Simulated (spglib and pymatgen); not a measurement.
## Ca2MnWO6: a form to analyse

```yaml
crystal:
  lattice:
    - [5.52043, 0.00000, 0.00000]
    - [0.00000, 5.73841, 0.00000]
    - [-5.47817, 0.00000, 7.92121]
  atoms:
    - { symbol: Ca, position: [0.73210, 0.94400, 0.74650] }
    - { symbol: Ca, position: [0.26790, 0.05600, 0.25350] }
    - { symbol: Ca, position: [0.26790, 0.44400, 0.75350] }
    - { symbol: Ca, position: [0.73210, 0.55600, 0.24650] }
    - { symbol: Mn, position: [0.50000, 0.50000, 0.50000] }
    - { symbol: Mn, position: [0.50000, 0.00000, 0.00000] }
    - { symbol: W, position: [0.00000, 0.00000, 0.50000] }
    - { symbol: W, position: [0.00000, 0.50000, 0.00000] }
    - { symbol: O, position: [0.24040, 0.71760, 0.55940] }
    - { symbol: O, position: [0.75960, 0.28240, 0.44060] }
    - { symbol: O, position: [0.75960, 0.21760, 0.94060] }
    - { symbol: O, position: [0.24040, 0.78240, 0.05940] }
    - { symbol: O, position: [0.66400, 0.81340, 0.45140] }
    - { symbol: O, position: [0.33600, 0.18660, 0.54860] }
    - { symbol: O, position: [0.33600, 0.31340, 0.04860] }
    - { symbol: O, position: [0.66400, 0.68660, 0.95140] }
    - { symbol: O, position: [0.86820, 0.53960, 0.76490] }
    - { symbol: O, position: [0.13180, 0.46040, 0.23510] }
    - { symbol: O, position: [0.13180, 0.03960, 0.73510] }
    - { symbol: O, position: [0.86820, 0.96040, 0.26490] }
```

### Question
Compute the reciprocal basis b1, b2, b3 (a_i·b_j = 2π δ_ij).

### Answer
rows in 1/Å:
```
1.1382  0.0000  0.7871
0.0000  1.0949  0.0000
0.0000  0.0000  0.7932
```

Zone volume 0.9885 Å⁻³.

### Question
How many irreducible k-points remain of a Γ-centred 10×8×6 mesh, with time reversal?

### Answer
160 of 480.

Structure: Materials Project mp-19108, relaxed with DFT. Worked out with spglib and pymatgen to 0.01 Å.
